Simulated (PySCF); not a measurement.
Gas-phase reaction: 2 CCl3F = F2 + 2 CCl3

Computed with PySCF and rigid-rotor harmonic-oscillator thermochemistry at 1 bar. 'Table' is the NASA 1993 thermochemical table (part measured, part estimated). † marks an energy on the PBE0/def2-TZVP geometry and frequencies. Open shells (unrestricted): CCl3 (multiplicity 2); the rest are closed-shell singlets. B3LYP is the form with VWN-RPA correlation. The table's entry may be an old estimate for CCl3F, CCl3 (not checked at source).

B3LYP/def2-TZVP† gives ΔH°(298 K) = 679.8 kJ.

Problem. What does r2SCAN/def2-TZVP† give, and where does the table lie?

Solution. r2SCAN/def2-TZVP†: 691.8 kJ. Table: 728.8 kJ.
